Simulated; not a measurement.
# What BeBrF (built on the sites of a database entry of BaBrF) distorts into, part 3 of 3

Wanted: the energy along a soft mode of BeBrF (built on the sites of a database entry of BaBrF) and the structure at the end.

DFT PBEsol, scalar-relativistic, plane waves, PAW.

So far. Step 4 (The mode frozen in, largest atomic shift 0.6 Å): The run ends at a pressure of 9.50 GPa, with forces up to 1.6 eV/Å. Step 5 (Energy along the mode, all amplitudes (two of the runs …): The lowest of the steps tried is the last one, at 0.6 Å, 119 meV/atom below the parent; the bottom of the well need not coincide with a step.

The structure was built from a prototype and need not be the compound's stable phase.

## Step 7: The new phase in its own primitive cell

The relaxed structure is symmetrised, reduced to its primitive cell and relaxed tightly, as its phonons need.

input.yaml

```yaml
crystal:
  lattice:
    - [3.455061872, 0.0, 0.0]
    - [0.0003791561, 5.0280801148, 0.0]
    - [0.04387827, 0.3728640295, 8.1281448329]
  atoms:
    - { symbol: Be, position: [0.9984565453, 0.8971765218, 0.1222348495] }
    - { symbol: Be, position: [0.0015434547, 0.1028234782, 0.8777651505] }
    - { symbol: Br, position: [0.503423189, 0.2232137687, 0.7295752906] }
    - { symbol: Br, position: [0.496576811, 0.7767862313, 0.2704247094] }
    - { symbol: F, position: [0.0007646476, 0.8015142179, 0.9406970874] }
    - { symbol: F, position: [0.9992353524, 0.1984857821, 0.0593029126] }
kpoints:
  mp_grid: { grid: [6, 4, 4] }
hamiltonian:
  xc: pbesol
scf:
  occupations: { method: fixed }
output:
  forces: true
  stress: true
  eigenvalues: true
relax:
  adjacent_minimum: "off"
  f_tol: 0.001
  max_steps: 60
  cell: { stress_tol: 0.01 }
```

The run is started by

```console
> dft run input.yaml --threads 8 --pin off --max-ram 14336MiB --backend cpu --events-out ev --progress --plain --runs-dir out
```

Numbers of over 12 decimals in the logs are rounded to 6 here.

What it wrote:

```text
[...]
Crystal: 6 atoms, lattice volume = 141.205 Å³
Basis set: ecut = 420 eV, 2763 PW (Γ), exchange–correlation on 48×72×120 points (8 copies of the dense FFT grid, shifted against one another)
Bands: 22, of which v1, the nominal top of the filled ones, is band 16 counted from 1 (15 counted from 0)
Symmetry: 2 space group operations
[...]
k-points: 52 of 96
[...]
- [3.455791, -0.000479796, 0.00728974]
    - [-0.000319001, 5.079593, 0.053923]
    - [0.060985, 0.463846, 8.047203]
  atoms:
    - { symbol: Be, position: [0.997179, 0.893748, 0.123473] }
    - { symbol: Be, position: [0.00282056, 0.106252, 0.876527] }
    - { symbol: Br, position: [0.506236, 0.231252, 0.726945] }
    - { symbol: Br, position: [0.493764, 0.768748, 0.273055] }
    - { symbol: F, position: [0.00129621, 0.805710, 0.939959] }
    - { symbol: F, position: [0.998704, 0.194290, 0.060041] }
[key lines of the parts left out:]
SCF converged after 6 iterations
Free energy (F): -7261.148384 eV
Fermi energy:    -0.839012 eV
P = ⅓ Tr σ = -0.0007 GPa (-0.007 kbar)
```

Run time: 17 s. Hardware: 8 threads of AMD EPYC 9R14 (Zen 4), shared host; peak memory 0.65 GiB.

The steps of the relaxation:

| step | energy less that of the first step (eV) | largest force component (eV/Å) | pressure (GPa) | volume (Å³) |
| --- | --- | --- | --- | --- |
| 1 | 0.0000 | 0.0011 | 0.01 | 141.20 |
| 2 | 0.0001 | 0.0003 | 0.01 | 141.34 |
| 3 | 0.0005 | 0.0529 | -0.03 | 141.58 |
| 4 | 0.0003 | 0.0012 | 0.00 | 141.54 |
| 5 | 0.0006 | 0.0009 | 0.00 | 141.84 |
| 6 | 0.0006 | 0.0015 | 0.00 | 141.84 |
| 7 | 0.0004 | 0.0006 | 0.00 | 141.69 |
| 8 | 0.0003 | 0.0010 | 0.00 | 141.58 |
| 9* | -0.0001 | 0.0009 | 0.01 | 141.58 |
| 10 | -0.0004 | 0.0017 | 0.00 | 141.41 |
| 11 | -0.0003 | 0.0016 | 0.00 | 141.46 |
| 12 | -0.0003 | 0.0008 | 0.00 | 141.46 |
| 13* | -0.0002 | 0.0007 | 0.00 | 141.46 |
| 14 | -0.0004 | 0.0021 | 0.00 | 141.31 |
| 15 | -0.0004 | 0.0009 | 0.00 | 141.31 |
| 16 | -0.0004 | 0.0003 | 0.00 | 141.31 |
| 17* | -0.0003 | 0.0005 | 0.00 | 141.31 |
| 18 | -0.0004 | 0.0004 | 0.00 | 141.17 |
| 19* | -0.0003 | 0.0005 | 0.00 | 141.17 |

Relaxation steps marked * repeat the geometry before them on a plane-wave basis chosen anew for their cell, so energy and pressure can jump there. Relaxation step 3 was tried and not accepted.

Forces are held to the 2 operations that the run works with; a distortion that breaks them can't arise in this run.

| cell as run | before | after | change |
| --- | --- | --- | --- |
| a (Å) | 3.455 | 3.456 | +0.0 % |
| b (Å) | 5.028 | 5.080 | +1.0 % |
| c (Å) | 8.137 | 8.061 | -0.9 % |
| α (°) | 87.37 | 86.09 | -1.5 % |
| β (°) | 89.69 | 89.45 | -0.3 % |
| γ (°) | 90.00 | 90.01 | +0.0 % |
| volume (Å³/atom) | 23.53 | 23.53 | -0.0 % |

The atoms that moved most (Å, as changes of fractional coordinates times the final cell):

| atom | dx | dy | dz | length |
| --- | --- | --- | --- | --- |
| Br4 | -0.010 | -0.040 | 0.021 | 0.046 |
| Br3 | 0.010 | 0.040 | -0.021 | 0.046 |
| F6 | -0.002 | -0.021 | 0.006 | 0.022 |
| F5 | 0.002 | 0.021 | -0.006 | 0.022 |
| Be2 | 0.004 | 0.017 | -0.010 | 0.020 |
| Be1 | -0.004 | -0.017 | 0.010 | 0.020 |

Final coordinates:

```cif
data_structure
_symmetry_space_group_name_H-M 'P 1'
_symmetry_Int_Tables_number 1
_cell_length_a 3.4558
_cell_length_b 5.0799
_cell_length_c 8.0608
_cell_angle_alpha 86.093
_cell_angle_beta 89.446
_cell_angle_gamma 90.010
_cell_volume 141.17
loop_
_atom_site_label
_atom_site_type_symbol
_atom_site_fract_x
_atom_site_fract_y
_atom_site_fract_z
_atom_site_occupancy
Be1 Be 0.99718 0.89375 0.12347 1
Be2 Be 0.00282 0.10625 0.87653 1
Br3 Br 0.50624 0.23125 0.72695 1
Br4 Br 0.49376 0.76875 0.27305 1
F5 F 0.00130 0.80571 0.93996 1
F6 F 0.99870 0.19429 0.06004 1
```

A gap read on the k-mesh alone can miss the band edges.

This step gave:

| Quantity | Value |
| --- | --- |
| pressure | -6.77e-4 GPa |
| gap on the k-mesh | 5.517 eV |
| direct gap on mesh | 5.900 eV |

The largest force component left is 0.50 meV/Å and the pressure is -0.001 GPa, within the tolerances set. The cell now holds 23.53 Å³/atom.

## Step 8: Modes of the new phase, k-mesh 6×4×4

A relaxed structure may still be a saddle point, so its zone-centre modes are computed. The response to a homogeneous field gives the Born charges and the dielectric tensor.

input.yaml

```yaml
crystal:
  lattice:
    - [3.4557908385, -0.0004797962, 0.0072897443]
    - [-0.0003190014, 5.0795926122, 0.0539231868]
    - [0.0609851081, 0.4638461736, 8.0472034021]
  atoms:
    - { symbol: Be, position: [0.9971794381, 0.893747658, 0.1234731631] }
    - { symbol: Be, position: [0.0028205619, 0.106252342, 0.8765268369] }
    - { symbol: Br, position: [0.5062358654, 0.2312519324, 0.7269451466] }
    - { symbol: Br, position: [0.4937641346, 0.7687480676, 0.2730548534] }
    - { symbol: F, position: [0.0012962143, 0.8057098848, 0.9399587839] }
    - { symbol: F, position: [0.9987037857, 0.1942901152, 0.0600412161] }
kpoints:
  mp_grid: { grid: [6, 4, 4] }
hamiltonian:
  xc: pbesol
scf:
  occupations: { method: fixed }
output:
  eigenvalues: true
phonons:
  method: dfpt
  dielectric: true
  rigid_motions: translations
```

What it wrote:

```text
[...]
Crystal: 6 atoms, lattice volume = 141.172 Å³
Basis set: ecut = 420 eV, 2775 PW (Γ), exchange–correlation on 48×72×108 points (8 copies of the dense FFT grid, shifted against one another)
Bands: 22, of which v1, the nominal top of the filled ones, is band 16 counted from 1 (15 counted from 0)
Symmetry: 2 space group operations
k-points: 52 of 96 (irreducible under 1 space group operation, time reversal used)
[...]
SCF iter   1: F=—  HF=-7261.158400 eV  |F-HF|=—  |Δ(HF+E_count)|=         —  Δρ=6.35e-3  dr2=3.43e-2  ethr=1.77e-3  ⟨swp⟩=5.8  Hψ=5870  notcnv=0  defer=192
[...]
SCF iter   9: F=-7261.148384 eV  HF=-7261.148384 eV  |F-HF|=7.28e-12  |Δ(HF+E_count)|=  2.56e-10  Δρ=1.51e-7  dr2=3.68e-11  ethr=1.00e-12  ⟨swp⟩=13.8  Hψ=9809  notcnv=0
SCF 1 converged in 9 iterations: F = -7261.148384 eV  dr2 = 3.68e-11
[...]
DFPT response loops at Γ: preconditioner auto → none (the input reference at scf.mixing.eps_inf says where Resta's filter doesn't serve); β = 0.50; Broyden in place of MSR1
── the response to a field inside a basis, on 8×6×4 k-points: an SCF that follows is theirs, and a resumed run solves both again ──
Bands: 17, of which v1, the nominal top of the filled ones, is band 16 counted from 1 (15 counted from 0)
k-points: 96 of 192
[...]
Eigensolver: Dense (96 Hₖ)
SCF iter   1: F=—  HF=-7261.147480 eV  |F-HF|=—  |Δ(HF+E_count)|=         —  Δρ=3.12e-4  dr2=2.74e-5  ethr=1.00e-1
[...]
SCF iter   4: F=-7261.147480 eV  HF=-7261.147480 eV  |F-HF|=4.28e-9  |Δ(HF+E_count)|=   4.44e-7  Δρ=2.19e-6  dr2=7.98e-9  ethr=3.04e-9
SCF 1 converged in 4 iterations: F = -7261.147480 eV  dr2 = 7.98e-9
[...]
WARN: field response: ε∞ stands inside a basis, on 8×6×4 points; the force constants stand on the 6×4×4 k-mesh, whose period is 13.20 times the interband length at k = (0.0000, 0.0000, 0.0000), direct gap 5.900 eV, under 14: take them and everything formed from them as unconverged, and compare with a denser kpoints.mp_grid
SCF converged after 9 iterations
Free energy (F): -7261.148384 eV
[...]
Internal energy: -7261.148384 eV  (E = F + TS)
E sigma→0 (E₀):  -7261.148384 eV
Fermi energy:    -0.839011 eV
[...]
--- Band table (eV; the first three rows and the last of 52) ---
  k-point 0: bands = [... 12 lower, -1.5389, -1.5064, -1.4649, -1.2222, 4.6781, 5.7683, 5.9059, 6.7936, ... 2 higher]
  k-point 1: bands = [... 12 lower, -1.6469, -1.4752, -1.3988, -1.2116, 4.9121, 5.6923, 6.0039, 6.8987, ... 2 higher]
  k-point 2: bands = [... 12 lower, -1.6946, -1.4847, -1.3494, -1.2017, 5.2518, 5.5410, 6.1775, 6.9085, ... 2 higher]
  k-point 51: bands = [... 12 lower, -2.0920, -1.7410, -1.0985, -1.0070, 5.6914, 6.3071, 7.3576, 7.6394, ... 2 higher]
--- Phonons (Γ-DFPT): 9 representative perturbations + reference, on 52 of 96 k-points (Σ response iterations 31) ---
  k mesh reduced under 1 symmetry operation, with k and −k counted as one. Each operation leaves every solved perturbation unchanged. A smaller set is not considered because the run solves the response to a homogeneous field
  ASR residual: 5.324e-4 → 0.000e0 eV/Å²; symmetrization residual: 1.666e-6 eV/Å²
  ASR residual per site (eV/Å²): 5.32e-4 5.32e-4 9.91e-5 9.91e-5 7.22e-5 7.22e-5
[...]
ε∞ (high-frequency dielectric tensor):
        2.681396     0.000045     0.001531
        0.000045     1.976305    -0.100294
        0.001531    -0.100294     2.129807
  ε⁰ (static dielectric tensor: ions relaxed, cell fixed):
        4.441315     0.000065     0.004098
        0.000065     2.257449    -0.265306
        0.004098    -0.265306     2.576120
  ε⁰ − ε∞ (ionic part):
        1.759919     0.000020     0.002567
        0.000020     0.281144    -0.165013
        0.002567    -0.165013     0.446313
  softest optical mode at Γ: 18.43 cm⁻¹; the repairs (sum rule, projections) moved no ω² at Γ by more than (4.37 cm⁻¹)²
  Born effective charges Z* (e; rows j = field, columns β = displacement):
    site 0:
         2.19898    0.00041    0.00090
         0.00052    1.14945   -0.33511
         0.00117   -0.36326    1.59471
    site 1:
         2.19898    0.00041    0.00090
         0.00052    1.14945   -0.33511
         0.00117   -0.36326    1.59471
    site 2:
        -1.41652    0.00009   -0.00141
        -0.00004   -0.22561    0.13471
        -0.00178    0.13569   -0.43221
    site 3:
        -1.41652    0.00009   -0.00141
        -0.00004   -0.22561    0.13471
        -0.00178    0.13569   -0.43221
    site 4:
        -0.78245   -0.00050    0.00051
        -0.00048   -0.92383    0.20039
         0.00061    0.22757   -1.16250
    site 5:
        -0.78245   -0.00050    0.00051
        -0.00048   -0.92383    0.20039
         0.00061    0.22757   -1.16250
  Z* charge neutrality: 1.085e-2 e pre-enforcement
  solved inside a basis spanned on kpoints, on 8×6×4 k-points, its susceptibility summed on 12×8×6: ε∞ is read to err by 7.4e-3, Z* by 1.8e-2 e (field_mesh: kpoints solves on kpoints); Z* is corrected for what the basis lacks
  optical modes at Γ without the LO–TO term, one row a degenerate level:
      ω (cm⁻¹)  modes    IR ((D/Å)²/amu)
         18.43      1             0.0000
         82.41      1             0.0000
        124.47      1             0.0193
        139.28      1             0.0000
        146.63      1             0.0000
        220.67      1             0.0307
        239.08      1             0.0000
        293.51      1             0.0199
        427.00      1             0.0000
        486.06      1            27.3723
        536.59      1             0.0000
        559.11      1             0.0000
        737.98      1            14.8043
[...]
optical modes at Γ + LO–TO along q̂ = [1.0000, 0.0000, 0.0000]:
      ω (cm⁻¹)  modes    IR ((D/Å)²/amu)
[...]
optical modes at Γ + LO–TO along q̂ = [0.0000, 1.0000, 0.0000]:
      ω (cm⁻¹)  modes    IR ((D/Å)²/amu)
[...]
optical modes at Γ + LO–TO along q̂ = [0.0000, 0.0000, 1.0000]:
      ω (cm⁻¹)  modes    IR ((D/Å)²/amu)
[...]
139.28      1             0.0000
        146.63      1             0.0000
        220.67      1             0.0307
        239.08      1             0.0000
        293.67      1             0.0130
        427.00      1             0.0000
        486.06      1            27.3723
        536.59      1             0.0000
        559.11      1             0.0000
        747.90      1             9.4498
        848.17      1            17.2900
        883.72      1             0.0000
```

Run time: 31 s. Hardware: 8 threads; peak memory 1.2 GiB; 3.6 min of CPU time.

This step gave:

| Quantity | Value |
| --- | --- |
| sum-rule residual before enforcement | 5.32e-4 eV/Å² |
| miss of the charge sum rule | 0.01085 e |
| estimated error of the dielectric tensor | 0.007421 |
| estimated error of the Born charges | 0.01803 e |
| point group | -1 |
| highest optical mode at the zone centre (no LO-TO term) | 883.7 cm⁻¹ |
| lowest optical zone-centre mode | 18.43 cm⁻¹ |
| mean high-frequency dielectric constant | 2.262 |
| largest Born charge (third of the trace) | 1.648 e |
| mean static dielectric constant | 3.092 |
| top of the zone-centre spectrum with the field | 883.7 cm⁻¹ |

Without the LO-TO term. Patterns of degenerate modes are one choice out of their space. The modes at Γ (shares of kinetic energy by element, %):

| mode | frequency (cm⁻¹) | symmetry | Be % | Br % | F % |
| --- | --- | --- | --- | --- | --- |
| 1 | 0.0 | acoustic | 8 | 74 | 18 |
| 2 | 0.0 | acoustic | 8 | 74 | 18 |
| 3 | 0.0 | acoustic | 8 | 74 | 18 |
| 4 | 18.4 | Ag | 2 | 94 | 4 |
| 5 | 82.4 | Ag | 7 | 93 | 0 |
| 6 | 124.5 | Au | 21 | 26 | 53 |
| 7 | 139.3 | Ag | 1 | 99 | 0 |
| 8 | 146.6 | Ag | 0 | 0 | 100 |
| 9 | 220.7 | Au | 2 | 22 | 76 |
| 10 | 239.1 | Ag | 31 | 6 | 63 |
| 11 | 293.5 | Au | 14 | 25 | 61 |
| 12 | 427.0 | Ag | 93 | 7 | 0 |
| 13 | 486.1 | Au | 90 | 4 | 7 |
| 14 | 536.6 | Ag | 67 | 0 | 33 |
| 15 | 559.1 | Ag | 9 | 1 | 91 |
| 16 | 738.0 | Au | 74 | 0 | 25 |
| 17 | 782.3 | Au | 74 | 0 | 26 |
| 18 | 883.7 | Ag | 90 | 1 | 9 |

Displacements in mode 4 (18.4 cm⁻¹), the largest set to 1:
```
Be1  0.00 -0.44 -0.21
Be2  0.00  0.44  0.21
Br3  0.00  1.00  0.48
Br4  0.00 -1.00 -0.48
F5   0.00  0.22 -0.45
F6   0.00 -0.22  0.45
```

Displacements in mode 17 (782.3 cm⁻¹), the largest set to 1:
```
Be1  0.00  0.37  1.00
Be2  0.00  0.37  1.00
Br3  0.00  0.00 -0.02
Br4  0.00  0.00 -0.02
F5   0.00 -0.19 -0.39
F6   0.00 -0.19 -0.39
```

Optical modes at the zone centre, without and with the macroscopic field of the longitudinal modes; each column is sorted by frequency, so a row need not hold one and the same mode. Modes with and without the field, by row:

| rank among optical modes | no field (cm⁻¹) | q along (1, 0, 0) (cm⁻¹) | q along (0, 1, 0) (cm⁻¹) | q along (0, 0, 1) (cm⁻¹) |
| --- | --- | --- | --- | --- |
| 1 | 18.4 | 18.4 | 18.4 | 18.4 |
| 2 | 82.4 | 82.4 | 82.4 | 82.4 |
| 3 | 124.5 | 124.5 | 124.9 | 124.5 |
| 4 | 139.3 | 139.3 | 139.3 | 139.3 |
| 5 | 146.6 | 146.6 | 146.6 | 146.6 |
| 6 | 220.7 | 220.9 | 220.7 | 220.7 |
| 7 | 239.1 | 239.1 | 239.1 | 239.1 |
| 8 | 293.5 | 293.5 | 293.5 | 293.7 |
| 9 | 427 | 427 | 427 | 427 |
| 10 | 486.1 | 536.6 | 486.1 | 486.1 |
| 11 | 536.6 | 559.1 | 536.6 | 536.6 |
| 12 | 559.1 | 625 | 559.1 | 559.1 |
| 13 | 738 | 738 | 779 | 747.9 |
| 14 | 782.3 | 782.3 | 789.1 | 848.2 |
| 15 | 883.7 | 883.7 | 883.7 | 883.7 |

Born charge (rows field, columns displacement) (e), principal values of the symmetric part by kind of site:

| atom | atoms with these values | low | middle | high | mean |
| --- | --- | --- | --- | --- | --- |
| Be1 | 2 | 0.96 | 1.79 | 2.20 | 1.65 |
| Br3 | 2 | -1.42 | -0.50 | -0.16 | -0.69 |
| F5 | 2 | -1.29 | -0.80 | -0.78 | -0.96 |

In full for F5:

```
-0.78  0.00  0.00
 0.00 -0.92  0.20
 0.00  0.23 -1.16
```

High-frequency dielectric tensor:

```
 2.68  0.00  0.00
 0.00  1.98 -0.10
 0.00 -0.10  2.13
```

Static dielectric tensor (ions relaxed, fixed cell):

```
 4.44  0.00  0.00
 0.00  2.26 -0.27
 0.00 -0.27  2.58
```

Transverse modes. Lines of the infrared spectrum (strongest = 100):

| position (cm⁻¹) | label | relative intensity |
| --- | --- | --- |
| 18 | Ag | 0.0 |
| 82 | Ag | 0.0 |
| 124 | Au | 0.1 |
| 139 | Ag | 0.0 |
| 147 | Ag | 0.0 |
| 221 | Au | 0.1 |
| 239 | Ag | 0.0 |
| 294 | Au | 0.1 |
| 427 | Ag | 0.0 |
| 486 | Au | 100 |
| 537 | Ag | 0.0 |
| 559 | Ag | 0.0 |
| 738 | Au | 54 |
| 782 | Au | 44 |
| 884 | Ag | 0.0 |

Before it was imposed, the acoustic sum rule was missed by 5.3e-4 eV/Å² and the charge sum rule by 0.011 e. Small misses are needed for a sound result but don't prove that mesh and cutoff are converged. The lowest optical mode is real, 18.4 cm⁻¹.

The log warns of the k mesh: “the force constants stand on the 6×4×4 k-mesh, whose period is 13.20 times the interband length at k = (0.0000, 0.0000, 0.0000), direct gap 5.900 eV, under 14: take them and everything formed from them as unconverged”.

## Step 9: The phases reached

The phases reached along the modes that were followed are set side by side.

Energies are those of the first relaxation, on the mesh of the frozen mode; space group, volume and gap are those of the last relaxation. Phases, by row:

| mode frozen in | space group | energy from parent (meV/atom) | volume (Å³/atom) | gap on mesh (eV) | lowest zone-centre optical mode (cm⁻¹) | largest shift (Å) |
| --- | --- | --- | --- | --- | --- | --- |
| parent | P4/nmm | 0 | 14.52 | 1.06 | – | – |
| q = (0, 0, 0), 348i cm⁻¹ | Aem2 | -563.2 | 30.83 | 4.62 | -9.6 | 2.196 |
| q = (0, 0, 0), 348i cm⁻¹ | Pmmn | -487.1 | 16 | 2.554 | 35.8 | 1.039 |
| q = (0, 0, 0), 348i cm⁻¹ | Pmc2_1 | -747.4 | 22.1 | 5.467 | 63.1 | 1.639 |
| q = (0, 0, 0), 327i cm⁻¹ | C2/m | -457.6 | 25.29 | 4.262 | -30.5 | 2.163 |
| q = (0, 0, 0), 327i cm⁻¹ | Pmmn | -453.3 | 22.1 | 5.351 | -32.2 | 2.476 |
| q = (0, 0, 0), 327i cm⁻¹ | P-1 | -663.8 | 23.53 | 5.517 | 18.4 | 1.971 |

## Step 10: Summary of results

| Quantity | Value |
| --- | --- |
| unstable mode of the parent | q = (0, 0, 0), 327i cm⁻¹ |
| depth at the lowest point sampled | 119 meV/atom |
| largest atomic shift at that point | 0.6 Å |
| space group reached (within 0.01 Å) | P-1 |
| energy gained over the parent (first relaxation, on the mesh of the frozen mode) | 664 meV/atom |
| volume per atom, phase reached | 23.5 Å³ |
| gap on the k-mesh, phase reached | 5.52 eV |
| lowest optical zone-centre mode, phase reached | 18.4 cm⁻¹ |
| highest optical mode at the zone centre (no LO-TO term), phase reached | 884 cm⁻¹ |

**Reading.** Along this mode the structure falls into P-1, 664 meV/atom below the parent. At the parent's cell the well is 119.0 meV/atom deep on the steps tried, with its lowest point at a shift of 0.6 Å. That is the last step tried, so the steps alone don't bracket the bottom of the well. Relaxing atoms and cell changes the gain by +544.81 meV/atom against the lowest step (energies at zero smearing). Most of the total comes from this relaxation. The new phase has no imaginary mode at the zone centre of its cell; other wavevectors were not checked. Of the 6 patterns followed to their end from this parent, this one ends 83.6 meV/atom above the lowest, Pmc2_1. Each path keeps the symmetry of its pattern, so a lower phase may lie along a pattern not tried. With the field response the log warns that the k mesh is coarse for the force constants too, so the frequencies may not be converged. The program warns that the interpolation holds no quadrupole term, so branches close to Γ can be off in this crystal. The starting cell was built on a prototype and not taken from a measurement, so the phase need not exist.

[Logs are printed without paths, hosts, clocks, repeated set-up lines and the standing remarks that a program may print on its own settings, such as how far it seeks lower states.]

[Hosts, paths, dates, database ids (printed as entryN), source tags and the programs' standing remarks are cut or masked in the printed files.]
